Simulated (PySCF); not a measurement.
Gas-phase reaction: 5 F + 3 SiCl2 → 2 SiCl3F + SiF3

Computed with PySCF and rigid-rotor harmonic-oscillator thermochemistry at 1 bar. † marks an energy on the PBE0/def2-TZVP geometry and frequencies; other levels use their own. CCSD(T) freezes the core. 6-31G* has spherical d functions here. Open shells (unrestricted): F (multiplicity 2, electronic degeneracy 6), SiF3 (multiplicity 2); the rest are closed-shell singlets. Spin-orbit splitting is ignored; it lowers the true energy and changes the entropy of F. B3LYP is the form with VWN-RPA correlation. CCSD(T) isn't extrapolated to the basis-set limit; its ΔH°(298 K) is -2412.4 kJ in def2-SVP and -2610.8 kJ in def2-TZVPP. The harmonic model lacks anharmonicity and excited electronic states, which grow with temperature; levels with a mode under 35 cm⁻¹ are left out.

ΔH° and ΔS° at 298 K: B3LYP/6-31G* -2526 kJ, -703 J/K; B3LYP/def2-TZVP† -2565 kJ, -702 J/K; CCSD(T)/def2-SVP† -2412 kJ, -702 J/K; CCSD(T)/def2-TZVPP† -2611 kJ, -702 J/K; HF/def2-TZVP† -2085 kJ, -702 J/K.

### Question
With the heat capacities included, give log10 K (1 bar) at 600, 1000, 1400, 1800, 2000 K from B3LYP/6-31G*, B3LYP/def2-TZVP†, CCSD(T)/def2-SVP†, CCSD(T)/def2-TZVPP†, HF/def2-TZVP†.

### Answer
| T (K) | B3LYP/6-31G* | B3LYP/def2-TZVP† | CCSD(T)/def2-SVP† | CCSD(T)/def2-TZVPP† | HF/def2-TZVP† |
|---|---|---|---|---|---|
| 600 | 183.0 | 186.4 | 173.2 | 190.5 | 144.6 |
| 1000 | 95.0 | 97.1 | 89.1 | 99.5 | 72.0 |
| 1400 | 57.4 | 58.9 | 53.2 | 60.6 | 41.0 |
| 1800 | 36.5 | 37.7 | 33.3 | 39.0 | 23.8 |
| 2000 | 29.2 | 30.3 | 26.3 | 31.5 | 17.8 |
